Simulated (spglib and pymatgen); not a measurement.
A powder of AlBiSeCl₄ is tetragonal.

Simulated powder pattern, Ag Kα, λ = 0.560885 Å (kinematic, ideal powder, no thermal factors, no anomalous dispersion; the 18 strongest lines at most, above 1 %, up to 2θ = 30°):

```
2θ (°)  I/Imax (%)
------  ----------
3.71            53
3.85           100
6.51            18
8.30            16
8.36            13
8.85            22
9.88            22
11.19           26
11.27           15
11.75           35
11.87           18
12.70           15
13.75           15
14.02           14
14.44           12
16.31           25
16.64           13
19.07           14
```

Problem. Assign Miller indices and find the cell.

Solution. Centring I, a = b = 12.2545 Å, c = 11.4207 Å, α = β = γ = 90.00°. Lines: 3.71° (110), 3.85° (101), 6.51° (121)+(211), 8.30° (310)+(130), 8.36° (301), 8.85° (103), 9.88° (321)+(231), 11.19° (411)+(141), 11.27° (004), 11.75° (420)+(240), 11.87° (114), 12.70° (323)+(233), 13.75° (413)+(143), 14.02° (314)+(134), 14.44° (251)+(521), 16.31° (424)+(244), 16.64° (260)+(620), 19.07° (354)+(534). The structure behind the pattern has space group I-4 (No. 82); the lines alone need not fix it.

Structure: Materials Project mp-637206, relaxed with DFT. By spglib and pymatgen, symprec 0.01 Å.
